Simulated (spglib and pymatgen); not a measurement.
CoNiSe₄: a form to analyse

This cell was written in a non-standard basis with a shifted origin.

```
CoNiSe4
1.0
    0.07075     0.00000    -5.87429
   -5.96891     0.00000     5.87429
    0.00000     5.88243     0.00000
Co Ni Se
2 2 8
Cartesian
 -3.69350   0.81025   1.74472
 -3.65813   3.75146  -1.19242
 -0.67367   3.75146  -4.12957
 -0.70905   0.81025  -1.19242
 -4.41891   0.06100   3.92861
 -3.00347   3.00222   2.49798
 -4.38354   4.50071   0.99146
 -5.91288   3.04633   3.97895
 -1.47413   4.45659  -0.48950
 -2.96809   1.55949  -0.43916
 -5.87750   1.51537   1.04181
 -1.43875   0.10512  -3.42665
```

Problem. What is the symmetry of this crystal? Give space group, standard cell and sites.

Solution. Monoclinic, point group 2/m, Pearson symbol mP12; the primitive cell holds 12 atoms. Sites, in one of the equivalent choices of origin:

Space group P2₁/c (No. 14); a = 5.8982 Å, b = 5.8824 Å, c = 5.8747 Å, α = γ = 90.00°, β = 90.69°

```json
[
 {"atom": "Co", "site": "2d", "symmetry": "-1", "x": "0.5000", "y": "0.0000", "z": "0.5000"},
 {"atom": "Ni", "site": "2a", "symmetry": "-1", "x": "0.0000", "y": "0.0000", "z": "0.0000"},
 {"atom": "Se", "site": "4e", "symmetry": "1", "x": "0.1283", "y": "0.1199", "z": "0.3803"},
 {"atom": "Se", "site": "4e", "symmetry": "1", "x": "0.6185", "y": "0.1274", "z": "0.1282"}
]
```

The structure is the DFT-relaxed one (GGA, GGA+U or r2SCAN) of Materials Project entry mp-1226084. Analysis: spglib and pymatgen, 0.01 Å.
